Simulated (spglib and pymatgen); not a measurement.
## Li(RuO₂)₂: one structure

This cell was written in a non-standard basis with a shifted origin.

```xyz
28
Lattice="9.3690 0.0000 0.0000 9.3690 0.0000 -11.0952 9.3690 2.7725 11.0952" Properties=species:S:1:pos:R:3 pbc="T T T"
Li    19.9674     2.4429     0.9811
Li    15.2829     2.4429     9.4725
Li     5.8114     1.0566     3.9249
Li    19.8649     1.0566    -4.5664
O     16.6870     2.4429     3.1423
O     12.5483     1.0566    -6.1738
O     15.6584     1.0566     0.5877
O     13.7763     1.0566    -2.4053
O     22.5995     2.4429    -0.0153
O     17.9150     2.4429    -0.6262
O      9.0918     1.0566     1.7638
O     12.0025     2.4429     7.3114
O     10.9739     1.0566    -1.2292
O     16.4975     1.0566    -2.7020
O     11.8130     1.0566     2.0605
O     18.6503     2.4429     7.6081
O     14.8049     2.4429     6.1353
O     17.2328     1.0566    -5.5629
O     19.4894     2.4429     4.3183
O     23.3348     2.4429     2.8456
Ru    21.4077     2.4429     3.6098
Ru     8.7356     1.0566     3.7861
Ru    17.0431     2.4429     1.1199
Ru    12.3586     2.4429     9.3337
Ru    13.4201     1.0566    -4.4276
Ru    16.7232     2.4429     6.8438
Ru    13.7401     1.0566     1.2962
Ru     9.0556     1.0566    -1.9378
```

Question: Find the space group, the conventional cell and the occupied Wyckoff positions.

Answer: Orthorhombic, point group mmm, Pearson symbol oP28; the primitive cell holds 28 atoms. Sites, in one of the equivalent choices of origin:

Space group Pnma (No. 62); a = 9.369 Å, b = 2.772 Å, c = 11.095 Å, α = β = γ = 90.00°

```csv
atom,site,symmetry,x,y,z
Li,4c,.m.,0.2445,0.7500,0.3673
Ru,4c,.m.,0.4092,0.2500,0.1043
Ru,4c,.m.,0.0566,0.7500,0.1201
O,4c,.m.,0.0364,0.2500,0.7225
O,4c,.m.,0.4053,0.2500,0.4379
O,4c,.m.,0.2045,0.2500,0.1681
O,4c,.m.,0.1149,0.2500,0.4646
```

Coordinates from mp-1193147 of the Materials Project (computed, not measured). By spglib and pymatgen, symprec 0.01 Å.
